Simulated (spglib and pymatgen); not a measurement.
Simulated powder pattern, Fe Kα, λ = 1.93735 Å (kinematic, ideal powder, no thermal factors, no anomalous dispersion; the 14 strongest lines at most, above 1 %, up to 2θ = 90°):

```tsv
2θ (°)	I/Imax (%)
14.96	54
30.74	31
33.07	100
45.51	13
45.63	31
45.96	16
47.25	12
47.68	11
58.83	9.8
67.70	11
67.78	9.2
68.04	13
68.47	14
69.39	16
```

### Question
Which structure gives this pattern?
A) ScBiO3, Cc (No. 9), a = 9.9810 Å, b = 5.8942 Å, c = 10.1495 Å, α = γ = 90.00°, β = 108.92°
B) Re2SbO6, C2/c (No. 15), a = 16.0883 Å, b = 4.9589 Å, c = 5.5048 Å, α = γ = 90.00°, β = 91.70°
C) Sc6ReO12, R-3, hexagonal axes (No. 148), a = b = 9.3429 Å, c = 8.7782 Å, α = β = 90.00°, γ = 120.00°
D) Sc(ReO3)2, P2₁/c (No. 14), a = 7.5140 Å, b = 4.8339 Å, c = 5.6375 Å, α = γ = 90.00°, β = 97.86°

### Answer
D, Sc(ReO3)2, P2₁/c (No. 14), a = 7.5140 Å, b = 4.8339 Å, c = 5.6375 Å, α = γ = 90.00°, β = 97.86°

Other candidates: ScBiO3, DFT-relaxed, Materials Project mp-555313; Re2SbO6, DFT-relaxed, Materials Project mp-15910; Sc6ReO12, DFT-relaxed, Materials Project mp-13191.

Structure: Materials Project mp-558610, relaxed with DFT. Analysis: spglib and pymatgen, 0.01 Å.
